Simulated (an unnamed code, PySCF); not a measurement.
Bond stretch in OH, doublet.

Methods: UKS-M06-2X/6-31G* = unrestricted M06-2X/6-31G*, spherical d (PySCF); UMP2 = MP2 on UHF/aug-cc-pVDZ, frozen core in the unnamed code; ROCCSD(T) = CCSD(T) on ROHF/aug-cc-pVDZ, frozen core run with the unnamed code; UKS-B3LYP/6-311+G** = unrestricted B3LYP/6-311+G**, spherical d in PySCF; NEVPT2 = SC NEVPT2 on CASSCF(7,5)/aug-cc-pVDZ, frozen core run with the unnamed code.

Energies are in kJ/mol, each relative to the lowest point of its own curve between 0.81 and 1.21 Å, where full CI is lowest.

```
R / Å  UKS-M06-2X/6-31G*   UMP2  ROCCSD(T)  UKS-B3LYP/6-311+G**  NEVPT2
-----  -----------------  -----  ---------  -------------------  ------
0.70               374.7  369.5      373.5                361.4   378.1
0.76               194.1  190.2      193.5                186.1   196.8
0.81               100.8   97.8      100.6                 95.8   102.8
0.84                63.0   60.5       62.9                 59.4    64.6
0.88                28.9   27.1       28.9                 26.7    30.0
0.92                 9.3    8.2        9.3                  8.2     9.9
0.95                 2.1    1.5        2.1                  1.6     2.4
0.98                 0.0    0.0        0.0                  0.0     0.0
1.01                 2.1    2.6        2.0                  2.5     1.8
1.04                 7.5    8.6        7.2                  8.2     7.0
1.10                26.1   28.4       25.2                 27.1    24.9
1.15                47.2   50.5       45.4                 48.2    45.3
1.21                76.8   82.3       73.4                 77.6    73.8
1.31               131.6      ?      124.1                131.2   125.8
1.42               193.6      ?      179.9                191.5   183.1
1.56               266.8      ?      244.5                262.7   249.3
1.71               326.7  368.3      301.3                323.0   306.7
1.89               369.5  393.5          —                370.8   355.5
2.15               396.6  408.4          —                408.6   394.3
2.40               408.4  413.8          —                427.0   410.5
2.79                   —  416.6          —                440.0   419.2
3.31                   —  417.6          —                445.4   421.8
```

What belongs in the gaps?


- 1.31, UMP2: 153.2
- 1.42, UMP2: 246.9
- 1.56, UMP2: 324.9

A dash means that the run gave no value there, or that the column was ended at a point which the program doubted or which failed a test of continuity chosen for this set; such a test can also cut sound points.

The unrestricted solution behind UKS-M06-2X/6-31G* changes between 2.40 and 2.79 Å, which can leave a kink. The unrestricted determinant behind UKS-M06-2X/6-31G* is spin-contaminated at 1.56 to 2.40 Å (<S²> up to 1.7, against 0.75 for a pure doublet). The unrestricted determinant behind UMP2 is spin-contaminated at 1.31 to 3.31 Å (<S²> up to 1.8, against 0.75 for a pure doublet). The T1 diagnostic of CCSD on the restricted reference of ROCCSD(T) exceeds 0.045 at 1.71 to 1.89 Å. The unrestricted determinant behind UKS-B3LYP/6-311+G** is spin-contaminated at 1.71 to 3.31 Å (<S²> up to 1.7, against 0.75 for a pure doublet).
